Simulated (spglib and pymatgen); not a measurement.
Space group P6₃/mmc (No. 194); a = 4.807 Å, b = 4.807 Å, c = 7.860 Å, α = 90.00°, β = 90.00°, γ = 120.00°

```tsv
atom	site	symmetry	x	y	z
Mg	4f	3m.	0.3333	0.6667	0.0616
Co	2a	-3m.	0.0000	0.0000	0.0000
Co	6h	mm2	0.3394	0.1697	0.2500
```

In the conventional cell, repeated periodically, the Co atom at (0.0000, 0.0000, 0.0000) of the first cell is removed; no atom relaxes.

Q: Give the symmetry of the changed crystal and its independent sites.

A: Trigonal, point group -3m (order 12, from 24), Pearson symbol hP11. (No energy is implied.) Sites in one of the equivalent settings:

Space group P-3m1 (No. 164); a = 4.807 Å, b = 4.807 Å, c = 7.860 Å, α = 90.00°, β = 90.00°, γ = 120.00°

```csv
atom,site,symmetry,x,y,z
Mg,2d,3m.,0.3333,0.6667,0.0616
Mg,2d,3m.,0.3333,0.6667,0.4384
Co,1b,-3m.,0.0000,0.0000,0.5000
Co,6i,.m.,0.3394,0.1697,0.2500
```

The structure is the DFT-relaxed one (GGA, GGA+U or r2SCAN) of Materials Project entry mp-864931. (spglib and pymatgen; tolerance 0.01 Å.)
